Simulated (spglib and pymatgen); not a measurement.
```cif
data_Pb4Se16Yb8
_chemical_formula_sum 'Yb8 Pb4 Se16'
_space_group_name_H-M_alt 'Pnma'
_space_group_IT_number 62
_space_group_name_Hall '-P 2ac 2n'
_cell_length_a 13.83851
_cell_length_b 4.07475
_cell_length_c 13.83077
_cell_angle_alpha 90.000
_cell_angle_beta 90.000
_cell_angle_gamma 90.000
loop_
_atom_site_label
_atom_site_type_symbol
_atom_site_symmetry_multiplicity
_atom_site_Wyckoff_symbol
_atom_site_fract_x
_atom_site_fract_y
_atom_site_fract_z
_atom_site_occupancy
Yb1 Yb 4 c 0.08373 0.25000 0.40177 1
Yb2 Yb 4 c 0.09052 0.25000 0.90839 1
Pb1 Pb 4 c 0.23410 0.25000 0.67356 1
Se1 Se 4 c 0.37615 0.25000 0.04792 1
Se2 Se 4 c 0.27911 0.25000 0.33769 1
Se3 Se 4 c 0.07024 0.25000 0.12137 1
Se4 Se 4 c 0.00856 0.25000 0.71732 1
```

Problem. With the formal charges Yb +3, Pb +2, Se -2, give the electrostatic site potentials and the Ewald energy per formula unit.

Solution. Ewald energy -150.47 eV per Yb2PbSe4 (-14518 kJ/mol). Potentials: Yb (4c at 0.084, 0.250, 0.402) -24.04 V, Yb (4c at 0.091, 0.250, 0.908) -22.16 V, Pb (4c) -17.04 V, Se (4c at 0.376, 0.250, 0.048) 16.87 V, Se (4c at 0.279, 0.250, 0.338) 18.38 V, Se (4c at 0.070, 0.250, 0.121) 15.49 V, Se (4c at 0.009, 0.250, 0.717) 13.38 V (zero of potential: the cell average). This is the point-charge term alone, without repulsion, polarisation or covalency.

The structure is the DFT-relaxed one (GGA, GGA+U or r2SCAN) of Materials Project entry mp-1194123. By spglib and pymatgen, symprec 0.01 Å.
